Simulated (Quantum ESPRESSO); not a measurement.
Field gradients of GaP from PBE PAW (JTH datasets; density from pw.x of a modified build of Quantum ESPRESSO, gradients reconstructed from it by a script). The input of pw.x:

```
&CONTROL
  calculation = 'scf'
  prefix = 'x'
  pseudo_dir = './pseudo'
  outdir = './out'
  tprnfor = .true.
/
&SYSTEM
  ibrav = 0
  nat = 4
  ntyp = 2
  ecutwfc = 40
  ecutrho = 160
  occupations = 'fixed'
  nbnd = 22
/
&ELECTRONS
  conv_thr = 1e-11
/
ATOMIC_SPECIES
Ga 69.723 Ga.GGA_PBE-JTH.UPF
P 30.974 P.GGA_PBE-JTH.UPF
CELL_PARAMETERS angstrom
    3.841719950538     0.000000000000     0.000000000000
   -1.920859975269     3.327027071392     0.000000000000
    0.000000000000     0.000000000000     6.332930000000
ATOMIC_POSITIONS crystal
Ga     0.666667000000     0.333333000000     0.500050000000
Ga     0.333333666667     0.666666333333     0.000050000000
P      0.666667000000     0.333333000000     0.873950000000
P      0.333333666667     0.666666333333     0.373950000000
K_POINTS automatic
7 7 4 0 0 0
```
Geometry: a computed entry of the Materials Project; it was not checked against measured cells. It is GaP in P6₃mc; whether this form has been observed was not checked. Stability against distortions was not tested.

Vzz is the sum of three terms, each taken along its main axis: the smooth valence density, the ions (nucleus and frozen core) with the augmentation charges of all other spheres, and the all-electron minus smooth density in the atom's own sphere. The split hangs on the datasets.  Cores are frozen. Against all-electron runs on small test molecules, this scheme's |Vzz| missed by −8 % on Ga. P had no test against all-electron runs.

| site | smooth valence density | ions and other spheres | own sphere | Vzz (a.u.) |
|---|---|---|---|---|
| Ga (atoms 1, 2) | -0.002 | 0.003 | [?] | [?] |
| P (atoms 3, 4) | 0.001 | 0.002 | [?] | [?] |

Question: What belongs in the gaps?

Answer: 
- Ga (atoms 1, 2), own sphere: 0.031
- Ga (atoms 1, 2), Vzz (a.u.): 0.032
- P (atoms 3, 4), own sphere: 0.048
- P (atoms 3, 4), Vzz (a.u.): 0.051
